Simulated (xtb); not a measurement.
Zn(Me)(SiH3) (CH6SiZn), SMILES [CH3][Zn][SiH3]. All values are semi-empirical tight-binding results from xtb (GFN2-xTB unless named), good for trends rather than for accurate numbers. The structure is a stationary point at GFN2-xTB.

Optimised geometry:

```xyz
9

Zn    -0.0411     0.3312    -0.2412
C     -0.3173     2.0041    -1.4287
H     -1.1073     2.6490    -1.0480
H     -0.5938     1.7471    -2.4497
H      0.5775     2.6200    -1.4975
Si     0.2386    -1.6169     1.1605
H      0.3050    -2.8953     0.4356
H     -0.8426    -1.8254     2.1364
H      1.4577    -1.6187     1.9840
```
Charge 0, spin multiplicity 1.

The geometry has at least one imaginary mode, so it is a saddle point at that level.

For metal compounds this method's bond lengths and energies can be far off.

```yaml
point_group_as_xtb_finds_it: C3
orbital_gap: 4.09 eV
```

Computed atomic charges and the Wiberg bond orders between heavy atoms:
charges (e) Zn1 0.18, C2 -0.23, H3 0.02, H4 0.02, H5 0.02, Si6 0.34, H7 -0.12, H8 -0.12, H9 -0.12. Bond orders Zn1–C2 0.74, Zn1–Si6 0.70.
